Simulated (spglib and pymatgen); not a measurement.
Simulated powder pattern, Cu Kα1, λ = 1.54056 Å (kinematic, ideal powder, no thermal factors, no anomalous dispersion; the 14 strongest lines at most, above 1 %, up to 2θ = 90°):

| 2θ (°) | I/Imax (%) |
|---|---|
| 13.64 | 100 |
| 18.95 | 14 |
| 20.58 | 20 |
| 24.77 | 19 |
| 27.20 | 14 |
| 31.14 | 13 |
| 36.09 | 23 |
| 37.65 | 20 |
| 38.75 | 20 |
| 39.53 | 22 |
| 44.36 | 13 |
| 45.95 | 20 |
| 56.33 | 24 |
| 64.49 | 13 |

**Question.** Which structure gives this pattern?
A) K2Ni3S4, Fddd, origin choice 1 (No. 70), a = 5.7260 Å, b = 10.0308 Å, c = 25.9536 Å, α = β = γ = 90.00°
B) K2(TaS2)3, R32, hexagonal axes (No. 155), a = b = 5.8786 Å, c = 47.3636 Å, α = β = 90.00°, γ = 120.00°
C) K6ZnS4, P6₃mc (No. 186), a = b = 9.7927 Å, c = 7.6347 Å, α = β = 90.00°, γ = 120.00°
D) Nb3NiS6, P6₃22 (No. 182), a = b = 5.8195 Å, c = 11.9753 Å, α = β = 90.00°, γ = 120.00°

**Answer.** A, K2Ni3S4, Fddd, origin choice 1 (No. 70), a = 5.7260 Å, b = 10.0308 Å, c = 25.9536 Å, α = β = γ = 90.00°

Other candidates: K2(TaS2)3, DFT-relaxed, Materials Project mp-1223710; Nb3NiS6, DFT-relaxed, Materials Project mp-1173526; K6ZnS4, DFT-relaxed, Materials Project mp-1147618.

Coordinates from mp-17228 of the Materials Project (computed, not measured). Analysis: spglib and pymatgen, 0.01 Å.
